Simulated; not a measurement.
# S on Cu(111): change of the work function, part 2 of 3

Wanted: Δφ(θ) for S/Cu(111), starting from the fcc site.

Plane-wave DFT, PBE, built-in PAW.

So far, work function, upper face (eV): step 2 (the clean slab) 4.79.

### 3. Adsorbate added, k-mesh 6×6×1, coverage 0.25 ML

System of this step: Cu16S (S/Cu(111)). The cell holds 17 atoms: 16 Cu and 1 S. Cell: a = 5.105 Å, b = 5.105 Å, c = 26.199 Å, α = 90.0°, β = 90.0°, γ = 60.0°. Vacuum lies along c.

The clean slab as it ended is repeated in the plane and the adsorbate is set on one face; the cell's size fixes the coverage, and the k-mesh shrinks with it to keep the sampling density about even. Adsorbate and upper layers relax, since the dipole depends on the height.

input.yaml

```yaml
crystal:
  lattice:
    - [5.1053109602, 1.0e-10, 0.0]
    - [2.5526554801, 4.4213289858, 0.0]
    - [0.0, 0.0, 26.1987128057]
  atoms:
    - { symbol: Cu, position: [0.0, 0.0, 0.3435283278] }
    - { symbol: Cu, position: [0.1666666667, 0.1666666667, 0.4230831703] }
    - { symbol: Cu, position: [0.3333333333, 0.3333333333, 0.5026380129] }
    - { symbol: Cu, position: [0.0, 0.0, 0.5821928554] }
    - { symbol: Cu, position: [0.0, 0.5, 0.3435283278] }
    - { symbol: Cu, position: [0.1666666667, 0.6666666667, 0.4230831703] }
    - { symbol: Cu, position: [0.3333333333, 0.8333333333, 0.5026380129] }
    - { symbol: Cu, position: [0.0, 0.5, 0.5821928554] }
    - { symbol: Cu, position: [0.5, 0.0, 0.3435283278] }
    - { symbol: Cu, position: [0.6666666667, 0.1666666667, 0.4230831703] }
    - { symbol: Cu, position: [0.8333333333, 0.3333333333, 0.5026380129] }
    - { symbol: Cu, position: [0.5, 0.0, 0.5821928554] }
    - { symbol: Cu, position: [0.5, 0.5, 0.3435283278] }
    - { symbol: Cu, position: [0.6666666667, 0.6666666667, 0.4230831703] }
    - { symbol: Cu, position: [0.8333333333, 0.8333333333, 0.5026380129] }
    - { symbol: Cu, position: [0.5, 0.5, 0.5821928554] }
    - { symbol: S, position: [0.1666666667, 0.1666666667, 0.6564716722] }
kpoints:
  mp_grid: { grid: [6, 6, 1] }
hamiltonian:
  xc: pbe
scf:
  occupations: { method: fermi_dirac, width: 0.1 }
  convergence: { dr2_threshold: 1.0e-08 }
efield:
  axis: 3
  dipole_correction: true
  ramp_position: 0.97
  ramp_width: 0.06
relax:
  f_tol: 0.02
  max_steps: 60
  constraints: [{ sites: [0, 1, 4, 5, 8, 9, 12, 13] }]
output:
  dos: { projected: true, e_range: [-8, 4] }
  write_potential: true
  write_density: true
  volumetric_format: npy
  elf: true
```

The run is started by

```
$ dft run input.yaml --threads 4 --pin off --max-ram 6144MiB --backend cpu --events-out ev --progress --plain --runs-dir out
```

Numbers of over 12 decimals in the logs are rounded to 6 here.

The log of the run:

```text
[...]
Crystal: 17 atoms, lattice volume = 591.364 Å³
Basis set: ecut = 420 eV, 11661 PW (Γ), exchange–correlation on 72×72×360 points (8 copies of the dense FFT grid, shifted against one another)
Bands: 186, of which v1, the nominal top of the filled ones, is band 155 counted from 1 (154 counted from 0)
Symmetry: 6 space group operations
[...]
k-points: 7 of 36 (time reversal used)
[...]
SCF iter   1: F=—  HF=-106902.024914 eV  |F-HF|=—  |Δ(HF+E_count)|=         —  Δρ=3.96e-3  dr2=9.77e-1  ethr=1.77e-3  p=-0.156 e·Å  D=-4.77e-2 V/Å  ΔV_dip=1.25 eV  dr2_dipole=4.31e-1  V_vac-E_F(+/−)=5.92/4.67 eV  ⟨swp⟩=7.6  Hψ=5511  notcnv=0  defer=106
[...]
SCF iter  12: F=-106902.025867 eV  HF=-106902.025867 eV  |F-HF|=6.90e-8  |Δ(HF+E_count)|=   1.09e-7  Δρ=7.95e-7  dr2=3.69e-9  ethr=3.23e-12  p=-0.137 e·Å  D=-4.20e-2 V/Å  ΔV_dip=1.10 eV  dr2_dipole=4.33e-10  V_vac-E_F(+/−)=5.92/4.83 eV  ⟨swp⟩=16.4  Hψ=11305  notcnv=0
SCF 1 converged in 12 iterations: F = -106902.025867 eV  dr2 = 3.69e-9
[...]
relax step   1: F+E_penalty+E_count = -106902.02586664 eV  Δ(F+E_penalty+E_count) = +0.000e0 eV  max|allowed force component| = 2.506e0 eV/Å  Δτ_max = 0.0000 Å  (12 SCF iters, accepted)
[...]
iter 1 solved again at ethr=7.61e-5 eV; its pass at ethr=3.10e-3 eV (dr2=2.36e-1 eV) is discarded
[...]
SCF iter  11: F=-106902.363683 eV  HF=-106902.363683 eV  |F-HF|=1.17e-7  |Δ(HF+E_count)|=   2.99e-8  Δρ=1.03e-6  dr2=6.75e-9  ethr=3.23e-12  p=-0.107 e·Å  D=-3.26e-2 V/Å  ΔV_dip=0.85 eV  dr2_dipole=3.81e-10  V_vac-E_F(+/−)=5.67/4.82 eV  ⟨swp⟩=14.7  Hψ=10035  notcnv=0
SCF 2 converged in 11 iterations: F = -106902.363683 eV  dr2 = 6.75e-9
relax step   2: F+E_penalty+E_count = -106902.36368265 eV  Δ(F+E_penalty+E_count) = -3.378e-1 eV  max|allowed force component| = 1.402e0 eV/Å  Δτ_max = 0.1681 Å  (11 SCF iters, accepted)
SCF iter   1: F=—  HF=-106902.497387 eV  |F-HF|=—  |Δ(HF+E_count)|=         —  Δρ=3.96e-3  dr2=2.33e-1  ethr=7.40e-4  p=-0.107 e·Å  D=-3.26e-2 V/Å  ΔV_dip=0.85 eV  dr2_dipole=8.51e-2  V_vac-E_F(+/−)=5.64/4.79 eV  ⟨swp⟩=4.7  Hψ=2892  notcnv=0  defer=128
[...]
SCF iter  11: F=-106902.475129 eV  HF=-106902.475129 eV  |F-HF|=8.68e-8  |Δ(HF+E_count)|=   1.26e-8  Δρ=1.06e-6  dr2=7.02e-9  ethr=3.23e-12  p=-0.078 e·Å  D=-2.37e-2 V/Å  ΔV_dip=0.62 eV  dr2_dipole=9.84e-10  V_vac-E_F(+/−)=5.43/4.81 eV  ⟨swp⟩=15.1  Hψ=10024  notcnv=0
SCF 3 converged in 11 iterations: F = -106902.475129 eV  dr2 = 7.02e-9
relax step   3: F+E_penalty+E_count = -106902.47512859 eV  Δ(F+E_penalty+E_count) = -1.114e-1 eV  max|allowed force component| = 4.345e-1 eV/Å  Δτ_max = 0.1677 Å  (11 SCF iters, accepted)
[...]
relax step   4: F+E_penalty+E_count = -106902.48630748 eV  Δ(F+E_penalty+E_count) = -1.118e-2 eV  max|allowed force component| = 7.128e-2 eV/Å  Δτ_max = 0.0360 Å  (10 SCF iters, accepted)
[...]
relax step   5: F+E_penalty+E_count = -106902.48763956 eV  Δ(F+E_penalty+E_count) = -1.332e-3 eV  max|allowed force component| = 3.538e-2 eV/Å  Δτ_max = 0.0134 Å  (9 SCF iters, accepted)
SCF iter   1: F=—  HF=-106902.488592 eV  |F-HF|=—  |Δ(HF+E_count)|=         —  Δρ=5.10e-4  dr2=9.22e-4  ethr=3.14e-6  p=-0.085 e·Å  D=-2.60e-2 V/Å  ΔV_dip=0.68 eV  dr2_dipole=1.43e-5  V_vac-E_F(+/−)=5.49/4.81 eV  ⟨swp⟩=2.9  Hψ=2717  notcnv=0  defer=127
[...]
SCF iter   9: F=-106902.488015 eV  HF=-106902.488015 eV  |F-HF|=2.30e-8  |Δ(HF+E_count)|=   2.13e-8  Δρ=1.11e-6  dr2=5.50e-9  ethr=3.23e-12  p=-0.085 e·Å  D=-2.61e-2 V/Å  ΔV_dip=0.68 eV  dr2_dipole=3.37e-11  V_vac-E_F(+/−)=5.50/4.81 eV  ⟨swp⟩=11.3  Hψ=10231  notcnv=0
SCF 6 converged in 9 iterations: F = -106902.488015 eV  dr2 = 5.50e-9
relax step   6: F+E_penalty+E_count = -106902.48801463 eV  Δ(F+E_penalty+E_count) = -3.751e-4 eV  max|allowed force component| = 1.083e-3 eV/Å  Δτ_max = 0.0124 Å  (9 SCF iters, accepted)
NSCF: frozen V_eff on 7 k-points
[...]
WARN: The output density's exchange-correlation potential varies sharply where the density is thin. Do not read a vacuum level from v_tot or v_xc, or from such a field of the output density. On a cell that repeats whose density bears no net charge and no dipole along the vacuum's axis use v_es (v_loc + v_h of the components); under efield.dipole_correction with no amplitude use v_es + v_field, which holds any externa [...]
SCF converged after 9 iterations
Free energy (F): -106902.488015 eV
[...]
Internal energy: -106902.287077 eV  (E = F + TS)
E sigma→0 (E₀):  -106902.387546 eV
Entropy (-TS):   -0.200938 eV (-11.820 meV/atom)
Fermi energy:    2.239558 eV
Dipole field:    D = -0.026142 V/Å  (p = -0.085435 e·Å, saw-weighted, corrected)
Work function:   Φ+ = 5.4982 eV   Φ− = 4.8133 eV
[...]
--- Forces (eV/Å), atoms counted from 1 ---
  atom   1  Cu    -0.04425433    -0.02555025    -0.00254075
  atom   2  Cu     0.00000000     0.00000000     0.02077673
  atom   3  Cu    -0.00090559    -0.00052284    -0.00035929
  atom   4  Cu     0.00093758     0.00054131     0.00059380
  atom   5  Cu    -0.00000000     0.05110050    -0.00254075
  atom   6  Cu    -0.06336981     0.03658657    -0.01503878
  atom   7  Cu    -0.00000000     0.00104569    -0.00035929
  atom   8  Cu     0.00000000    -0.00108263     0.00059380
  atom   9  Cu     0.04425433    -0.02555025    -0.00254075
  atom  10  Cu     0.00000000    -0.07317315    -0.01503878
  atom  11  Cu     0.00090559    -0.00052284    -0.00035929
  atom  12  Cu    -0.00093758     0.00054131     0.00059380
  atom  13  Cu    -0.00000000     0.00000000     0.03056785
  atom  14  Cu     0.06336981     0.03658657    -0.01503878
  atom  15  Cu    -0.00000000    -0.00000000     0.00102453
  atom  16  Cu     0.00000000    -0.00000000    -0.00024898
  atom  17  S      0.00000000    -0.00000000    -0.00006136
  max |Σ_I F_I| component: 2.37e-5 eV/Å
--- Band table (eV; the first three rows and the last of 7) ---
  k-point 0: bands = [... 151 lower, 1.3882, 2.0868, 2.2166, 2.2166, 2.5778, 3.0750, 3.0750, 3.2417, ... 27 higher]
  k-point 1: bands = [... 151 lower, 1.2932, 1.7010, 1.9958, 2.1670, 2.2242, 2.7335, 2.8326, 3.2829, ... 27 higher]
  k-point 2: bands = [... 151 lower, 1.2771, 1.5309, 2.0749, 2.1485, 2.4124, 2.7244, 2.8686, 3.2618, ... 27 higher]
  k-point 6: bands = [... 151 lower, 0.9106, 1.0847, 1.3118, 2.0576, 2.2459, 2.8259, 4.1594, 4.2077, ... 27 higher]
--- Relaxed structure (6 steps of the walk, 6 accepted, 0 SCFs on fresh bases) ---
  F+E_penalty+E_count = -106902.48801463 eV   max|allowed force component| = 1.083e-3 eV/Å
  atoms:
    - { symbol: Cu, position: [-1.7959490104491818e-17, -1.7959490104491812e-17, 0.3435283278] }
    - { symbol: Cu, position: [0.166667, 0.166667, 0.423083] }
    - { symbol: Cu, position: [0.333191, 0.333191, 0.502350] }
    - { symbol: Cu, position: [-0.00429708, -0.00429708, 0.583640] }
    - { symbol: Cu, position: [0.0, 0.500000, 0.3435283278] }
    - { symbol: Cu, position: [0.166667, 0.666667, 0.423083] }
    - { symbol: Cu, position: [0.333191, 0.833618, 0.502350] }
    - { symbol: Cu, position: [-0.00429708, 0.508594, 0.583640] }
    - { symbol: Cu, position: [0.500000, -1.7959490104087922e-17, 0.3435283278] }
    - { symbol: Cu, position: [0.666667, 0.166667, 0.423083] }
    - { symbol: Cu, position: [0.833618, 0.333191, 0.502350] }
    - { symbol: Cu, position: [0.508594, -0.00429708, 0.583640] }
    - { symbol: Cu, position: [0.500000, 0.500000, 0.3435283278] }
    - { symbol: Cu, position: [0.666667, 0.666667, 0.423083] }
    - { symbol: Cu, position: [0.833333, 0.833333, 0.504534] }
    - { symbol: Cu, position: [0.500000, 0.500000, 0.580576] }
    - { symbol: S, position: [0.166667, 0.166667, 0.645334] }
```

Elapsed: 3.2 min, on 4 threads of Arm Neoverse V1, shared host; peak memory 2.7 GiB.

Step by step:

```csv
step,energy less that of the first step (eV),largest force component (eV/Å)
1,0.0000,2.5055
2,-0.3378,1.4024
3,-0.4493,0.4345
4,-0.4604,0.0713
5,-0.4618,0.0354
6,-0.4621,0.0011
```

Forces are held to the 6 operations that the run works with; a distortion that breaks them can't arise in this run.

The atoms that moved most (Å):

```csv
atom,dx,dy,dz,length
S17,0.000,0.000,-0.292,0.292
Cu4,-0.033,-0.019,0.038,0.054
Cu12,0.033,-0.019,0.038,0.054
Cu8,0.000,0.038,0.038,0.054
Cu15,0.000,0.000,0.050,0.050
Cu16,0.000,0.000,-0.042,0.042
Cu3,-0.001,-0.001,-0.008,0.008
Cu7,0.000,0.001,-0.008,0.008
```

The relaxed structure:

```xyz
17
Lattice="5.1053 0.0000 0.0000 2.5527 4.4213 0.0000 0.0000 0.0000 26.1987" Properties=species:S:1:pos:R:3
Cu    0.0000    0.0000    9.0000
Cu    1.2763    0.7369   11.0842
Cu    2.5516    1.4731   13.1609
Cu   -0.0329   -0.0190   15.2906
Cu    1.2763    2.2107    9.0000
Cu    2.5527    2.9476   11.0842
Cu    3.8290    3.6857   13.1609
Cu    1.2763    2.2487   15.2906
Cu    2.5527    0.0000    9.0000
Cu    3.8290    0.7369   11.0842
Cu    5.1064    1.4731   13.1609
Cu    2.5856   -0.0190   15.2906
Cu    3.8290    2.2107    9.0000
Cu    5.1053    2.9476   11.0842
Cu    6.3816    3.6844   13.2181
Cu    3.8290    2.2107   15.2103
S     1.2763    0.7369   16.9069
```

This step gave:

| Quantity | Value |
| --- | --- |
| energy at zero smearing | -106902.3875 eV |
| work function, upper face | 5.498 eV |
| work function, lower face | 4.813 eV |
| dipole along the normal | -0.08543 e·Å |
| step between the vacuum levels | 0.6849 eV |

Running mean over 2.084 Å of the planar mean; the ramp of the sawtooth is left out. Electron's electrostatic potential energy less the Fermi level against z:

```csv
z (Å),electron's electrostatic potential energy less the Fermi level (eV)
3.5,4.81
4.0,4.81
4.5,4.81
5.0,4.81
5.5,4.80
6.0,4.76
6.5,4.62
7.0,4.14
7.5,2.03
8.0,-2.71
8.5,-7.05
9.0,-8.50
9.5,-8.70
10.0,-8.75
10.5,-8.80
11.0,-8.82
11.5,-8.79
12.0,-8.74
12.5,-8.74
13.0,-8.78
13.5,-8.76
14.0,-8.71
14.5,-8.74
15.0,-8.87
15.5,-8.92
16.0,-7.10
16.5,-2.81
17.0,0.840
17.5,2.46
18.0,3.84
18.5,4.95
19.0,5.38
19.5,5.47
20.0,5.49
20.5,5.50
21.0,5.50
21.5,5.50
22.0,5.50
22.5,5.50
23.0,5.50
```

The density of states has structure finer than the step of the table below, so its rows give means over 0.25 eV, whole bins alone (the curve runs from -8 to 1.98 eV). Peaks (eV: height): -3.610: 79.7, -2.860: 82.3, -2.740: 81.5, -2.590: 81.2, -2.320: 79.3, -1.980: 88.4, -1.590: 90.8.

The density of states by energy, zero at the Fermi level; means over each step:

energy (eV), density of states (states/eV a cell) and a bar:
```
    -7.75        1.0 
    -7.50        2.2 #
    -7.25        2.2 #
    -7.00        2.0 
    -6.75        2.3 #
    -6.50        2.8 #
    -6.25        2.6 #
    -6.00        2.2 #
    -5.75        3.8 #
    -5.50        6.7 ###
    -5.25        7.6 ###
    -5.00        9.8 ####
    -4.75       17.4 ########
    -4.50       18.5 ########
    -4.25       26.2 ############
    -4.00       32.6 ###############
    -3.75       32.4 ###############
    -3.50       39.3 ##################
    -3.25       44.8 #####################
    -3.00       55.9 ##########################
    -2.75       63.2 #############################
    -2.50       48.7 ######################
    -2.25       61.4 ############################
    -2.00       64.4 ##############################
    -1.75       65.0 ##############################
    -1.50       51.4 ########################
    -1.25       11.3 #####
    -1.00       11.9 #####
    -0.75        4.9 ##
    -0.50        4.1 #
    -0.25        9.2 ####
     0.00        4.3 ##
     0.25        5.6 ##
     0.50        3.3 #
     0.75        7.8 ###
     1.00        3.8 #
     1.25        5.4 ##
     1.50        5.3 ##
     1.75        5.2 ##
```

Projected DOS per atom over height of the atomic layer and energy from the Fermi level. Layers: Cu4 Cu4 Cu4 Cu4 S from below.

Ten even steps from '0' (0.02 states/eV) to '9' (4.98 states/eV), each cell a mean:
```
00000
00000
00000
00000
00001
00001
00012
54331
97770
75671
97671
45651
34452
24421
12222
01111
00000
00000
00000
00000
00000
00000
```
Columns: height of the atomic layer (Å) from 9 to 16.9 (not evenly spaced); rows upwards: energy from the Fermi level (eV) from -7.96 to 1.95.

Valence density in the ca plane at fractional y = 0.167, with atoms of Cu and S within 0.2 Å of it. It is the smooth field of the valence electrons, not physical close to the nuclei.

Ten steps, logarithmic in the rise over the least value, from '0' (0 e/Å³) to '9' (45 e/Å³), each cell a mean:
```
01221000110012321012221111000000000000000000
01221001110012321012210000000000000000000000
01111012431111110011110000000000000000000000
00010026873100100000100000000000000000000000
00000127994100000000000000000000000000000000
00110025773100100001100000000000000000000000
01111012321011110011110000000000000000000000
01221000110012321012221000000000000000000000
01221001110012321012211111000000000000000000
01111012431111110001111222100000000000000000
00010026873101100000112222210000000000000000
00000127994100000000012212210000000000000000
00110015773101100000112222210000000000000000
01111012321011110001111222100000000000000000
```
Columns run along c (16.0 Å, from fractional 0.31 to 0.92 of the cell), rows up along a (5.1 Å). Atoms in or near the plane, at fractional coordinates: Cu at (0.42, 0.17), Cu at (0.42, 0.67), S at (0.65, 0.17).

ELF in the ca plane at fractional y = 0.167, with atoms of Cu and S within 0.2 Å of it. It is the smooth field of the valence electrons, not physical close to the nuclei.

Ten even steps from '0' (0.00) to '9' (0.91), each cell a mean:
```
11221222222211211212212678864210000000000000
11221222222211211211211344432100000000000000
22112212221222112221111111100000000000000000
22222213652222222222222100000000000000000000
33333214872123222222222100000000000000000000
22222213542222222222222100000000000000000000
22111211221221112221211111110000000000000000
11221222222211211212211355542100000000000000
11221222222211211211113688875210000000000000
22112212221222112211126889997420000000000000
22222213652222222222247636998520000000000000
23333214872133322222257403998621000000000000
22222213542222222221247757998520000000000000
21112221221221112211125899987410000000000000
```
Columns run along c (16.0 Å, from fractional 0.31 to 0.92 of the cell), rows up along a (5.1 Å). Atoms in or near the plane, at fractional coordinates: Cu at (0.42, 0.17), Cu at (0.42, 0.67), S at (0.65, 0.17).

Electrostatic potential energy in the ca plane at fractional y = 0.167, with atoms of Cu and S within 0.2 Å of it. With pseudopotentials it is smooth inside the atoms' cores, unlike the true potential.

Ten even steps from '0' (-37 eV) to '9' (8 eV), each cell a mean:
```
86446898888875358875468888999999999999999999
87447888788885458875468999999999999999999999
98778885236887678987778999999999999999999999
99888850002888889998889999999999999999999999
99999840001799899999899999999999999999999999
99888861003888889998889999999999999999999999
98668886347887678887678999999999999999999999
86446898888875358875358999999999999999999999
87447888788885458875468888999999999999999999
98778885236887678987777533699999999999999999
99888850002888889998885110389999999999999999
99999840001799999999884021179999999999999999
99888861003888889998886100389999999999999999
98668886347887678887677644799999999999999999
```
Columns run along c (16.0 Å, from fractional 0.31 to 0.92 of the cell; values clipped at the 3rd and 97th percentile), rows up along a (5.1 Å). Atoms in or near the plane, at fractional coordinates: Cu at (0.42, 0.17), Cu at (0.42, 0.67), S at (0.65, 0.17).

The relaxation took 6 steps and lowered the energy by 0.46 eV; the largest force on the free atoms ends at 0.0011 eV/Å.

By hand: a sheet of dipoles makes a step −p/(ε₀A) in the electron's potential. With e/ε₀ = 180.95 V·Å, p = -0.08543 e·Å and A = 22.57 Å², that is −180.95 × (-0.08543) / 22.57 = +0.685 eV, and the two vacuum levels of the run differ by +0.685 eV.

The covered face has 5.50 eV, +0.71 eV against the clean one; the bare back face has moved by +0.03 eV, a measure of how thin the slab is.

(Part 2 of 3 ends here.)

[Logs are printed without paths, hosts, clocks, repeated set-up lines and the standing remarks that a program may print on its own settings, such as how far it seeks lower states.]

[Hosts, paths, dates, database ids (printed as entryN), source tags and the programs' standing remarks are cut or masked in the printed files.]

[Maps of the electrostatic potential energy from the program leave out the sawtooth potential of an applied field or a dipole correction, so their vacuum need not be flat; planar profiles and work functions include it.]

[The density of states shown here was stored with 400 of the rows of the run's finer table, so its peaks can read low, often by over a quarter, or be missed, and its means over a window can be off by a tenth or more.]
